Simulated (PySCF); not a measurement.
C2HF4, SMILES C(F)([C](F)F)F (connectivity only; charge and spin as stated), charge +1, multiplicity 1.

Geometry optimised at B3LYP-D3(BJ)/def2-SVP. The multiplicity is an assumed one; other spin states were not compared. The isomer is the one that the SMILES or the coordinates give; other isomers of the formula were not compared. One conformer was computed; it need not be the lowest.

All values below come from PBE/def2-TZVP (PySCF).

Symmetry labels are those of the subgroup Cs that the program uses (full group Cs).

Computed valence orbital energies around the gap with their symmetry:
```csv
orbital,symmetry,energy (eV)
HOMO−7,A",-20.44
HOMO−6,A",-20.02
HOMO−5,A',-19.52
HOMO−4,A",-19.30
HOMO−3,A',-16.76
HOMO−2,A",-16.68
HOMO−1,A",-16.21
HOMO,A',-15.15
LUMO,A',-11.85
LUMO+1,A',-6.13
LUMO+2,A",-5.54
LUMO+3,A',-4.06
```
